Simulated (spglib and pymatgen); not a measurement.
Space group P6₃mc (No. 186); a = 4.492 Å, b = 4.492 Å, c = 7.249 Å, α = 90.00°, β = 90.00°, γ = 120.00°

```json
[
 {"atom": "Ho", "site": "2a", "symmetry": "3m.", "x": "0.0000", "y": "0.0000", "z": "0.4925"},
 {"atom": "Cu", "site": "2b", "symmetry": "3m.", "x": "0.6667", "y": "0.3333", "z": "0.3185"},
 {"atom": "Sn", "site": "2b", "symmetry": "3m.", "x": "0.3333", "y": "0.6667", "z": "0.2230"}
]
```

Problem. Decompose the zone-centre vibrations into irreducible representations and say which are IR or Raman active.

Solution. Point group 6mm, 6 atoms in the primitive cell, 18 modes. Γ = 3A1 + 3B1 + 3E1 + 3E2. Acoustic: A1 + E1. IR active: 2A1 + 2E1. Raman active: 2A1 + 2E1 + 3E2. Silent: 3B1. (Labels as in phonopy's character tables, standard setting.)

The structure is the DFT-relaxed one (GGA, GGA+U or r2SCAN) of Materials Project entry mp-1024954. By spglib and pymatgen, symprec 0.01 Å.
